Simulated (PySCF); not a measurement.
Gas-phase reaction: Al₂H₆ + H₂ + 2 AlCl₂ ⇌ 4 AlH₂Cl

Energies from PySCF, thermal terms from the rigid-rotor harmonic-oscillator model, ideal gas at 1 bar. † marks an energy on the PBE0/def2-TZVP geometry and frequencies; other levels use their own. Open shells (unrestricted): AlCl₂ (multiplicity 2); the rest are closed-shell singlets. Al₂H₆, AlH₂Cl: computed as isolated molecules; such fragments, hydroxides, amides, oligomers or adducts are transient or little studied in the gas.

BLYP/def2-TZVP† gives ΔH°(298 K) = -130 kJ.

**Question.** What do r2SCAN/def2-TZVP†, PBE/def2-SVP, HF/def2-TZVP† give?

**Answer.** r2SCAN/def2-TZVP†: -93 kJ; PBE/def2-SVP: -113 kJ; HF/def2-TZVP†: -121 kJ. For scale, ΔH°(298 K) is -130 kJ at this level, -153 kJ at ωB97M-V/def2-TZVP†, and runs from -153 to -93 kJ over the 19 levels computed.
